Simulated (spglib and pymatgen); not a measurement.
Given:

```yaml
crystal:
  lattice:
    - [0.00000, 4.70737, 4.70737]
    - [4.70737, 0.00000, 4.70737]
    - [4.70737, 4.70737, 0.00000]
  atoms:
    - { symbol: K, position: [0.50000, 0.50000, 0.50000] }
    - { symbol: Cs, position: [0.75000, 0.75000, 0.75000] }
    - { symbol: Cs, position: [0.25000, 0.25000, 0.25000] }
    - { symbol: Mo, position: [0.00000, 0.00000, 0.00000] }
    - { symbol: F, position: [0.77614, 0.22386, 0.77614] }
    - { symbol: F, position: [0.22386, 0.77614, 0.22386] }
    - { symbol: F, position: [0.77614, 0.22386, 0.22386] }
    - { symbol: F, position: [0.22386, 0.77614, 0.77614] }
    - { symbol: F, position: [0.77614, 0.77614, 0.22386] }
    - { symbol: F, position: [0.22386, 0.22386, 0.77614] }
```

What is the symmetry of this crystal? Give space group, standard cell and sites.

Cubic, point group m-3m, Pearson symbol cF40; the primitive cell holds 10 atoms. Sites, in one of the equivalent choices of origin:

Space group Fm-3m (No. 225); a = b = c = 9.4147 Å, α = β = γ = 90.00°

```
atom  site  symmetry       x       y       z
----  ----  --------  ------  ------  ------
K       4b      m-3m  0.5000  0.5000  0.5000
Cs      8c      -43m  0.2500  0.2500  0.2500
Mo      4a      m-3m  0.0000  0.0000  0.0000
F      24e      4m.m  0.0000  0.0000  0.2239
```

Structure: Materials Project mp-557133, relaxed with DFT. By spglib and pymatgen, symprec 0.01 Å.
